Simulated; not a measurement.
Input and output of a self-consistent single point for LuIn₃ (Pm-3m, 4 atoms in the cell) (unnamed code).

Method: PBEsol with spin-orbit coupling, default PAW files made with PBE (plane waves; the unnamed code).

```
LuIn3
1.0
    4.57392     0.00000     0.00000
    0.00000     4.57392     0.00000
    0.00000     0.00000     4.57392
Lu In
1 3
Direct
  0.00000   0.00000   0.00000
  0.50000   0.00000   0.50000
  0.00000   0.50000   0.50000
  0.50000   0.50000   0.00000
```

Reference input (self-consistent single point, DFT, PBEsol, plane waves, default PAW files made with PBE): basis.ecutwfc = 420 eV; kpoints.mp_grid.grid = 6 6 6; hamiltonian.xc = pbesol; hamiltonian.pseudopotentials = {kind: paw} (the program's default PAW files); scf.occupations.method = fermi_dirac; scf.occupations.width = 0.05 eV. This run's input differs from it in these lines:

Input for the unnamed code:
```diff
@@ -18,2 +18,5 @@
   pseudopotentials: { kind: paw }
+magnetization:
+  noncollinear: true
+  spin_orbit: true
 scf:
```

Log, with long lists cut:

```
SCF iter   1: F=—  HF=-31213.188361 eV  |F-HF|=—  |Δ(HF+E_count)|=         —  Δρ=4.70e-2  dr2=5.23e0  dr2_m=0.00e0 (ungated)  ethr=3.10e-3  |M|=0.00e0 ∫|m|=0.00e0 μB  |m|>n=0.0e0 m-floor=0.0e0 τ_xc=0.0e0  β_m=0.30  ⟨swp⟩=6.6  Hψ=3824  notcnv=0  defer=14
all-band conjugate gradients solve this SCF's bands
preconditioner: auto → Resta (q_TF=auto, 2.551 Å⁻¹)
   [... lines left out ...]
SCF iter   9: F=—  HF=-31211.655464 eV  |F-HF|=—  |Δ(HF+E_count)|=   3.51e-6  Δρ=7.23e-6  dr2=1.32e-7  dr2_m=0.00e0 (ungated)  ethr=1.97e-8  |M|=0.00e0 ∫|m|=0.00e0 μB  |m|>n=0.0e0 m-floor=0.0e0 τ_xc=0.0e0  β_m=0.98  ⟨swp⟩=2.0  Hψ=969  notcnv=0  defer=108
SCF iter  10: F=-31211.655464 eV  HF=-31211.655464 eV  |F-HF|=1.46e-9  |Δ(HF+E_count)|=  7.97e-10  Δρ=2.48e-6  dr2=3.01e-9  dr2_m=0.00e0 (ungated)  ethr=1.56e-10  |M|=0.00e0 ∫|m|=0.00e0 μB  |m|>n=0.0e0 m-floor=0.0e0 τ_xc=0.0e0  ⟨swp⟩=14.9  Hψ=5107  notcnv=0
SCF 1 converged in 10 iterations: F = -31211.655464 eV  dr2 = 3.01e-9
Magnetization: |M| = 0.0000 μB,  M = (+0.0000, +0.0000, +0.0000) μB
Absolute magnetization: 0.0000 μB (∫|m|)
  site 0: m = (+0.0000, +0.0000, +0.0000) μB, |m| = 0.0000 μB  (R = 1.33 Å)
  site 1: m = (+0.0000, +0.0000, +0.0000) μB, |m| = 0.0000 μB  (R = 1.33 Å)
  site 2: m = (+0.0000, +0.0000, +0.0000) μB, |m| = 0.0000 μB  (R = 1.33 Å)
  site 3: m = (+0.0000, +0.0000, +0.0000) μB, |m| = 0.0000 μB  (R = 1.33 Å)
Free energy (F): -31211.655464 eV
Internal energy: -31211.643606 eV  (E = F + TS)
E sigma→0 (E₀):  -31211.649535 eV
Entropy (-TS):   -0.011858 eV (-2.965 meV/atom)
Fermi energy:    12.897910 eV
--- Forces (eV/Å), atoms counted from 1 ---
  atom   1  Lu    -0.00000000     0.00000000     0.00000000
   [... zero for the other atoms too ...]
--- Stress (GPa, compression-positive) ---
       -2.305433      -0.000000       0.000000
        0.000000      -2.305433       0.000000
        0.000000      -0.000000      -2.305433
  P = ⅓ Tr σ = -2.3054 GPa (-23.054 kbar)
  The stress holds the Pulay correction. Without it, at fixed plane waves, as pw.x and ABINIT print it: P = -2.3503 GPa
```

The run converged in 10 iterations. Against the reference run the pressure goes from -2.10 to -2.31 GPa.

The starting cell comes from a database of computed structures (which also holds hypothetical and non-ambient phases and stackings), without a prior relaxation at this level. The unnamed code's pressure includes its estimate of the finite-basis (Pulay) stress.

Cost on one core of a shared machine: roughly 30 s.
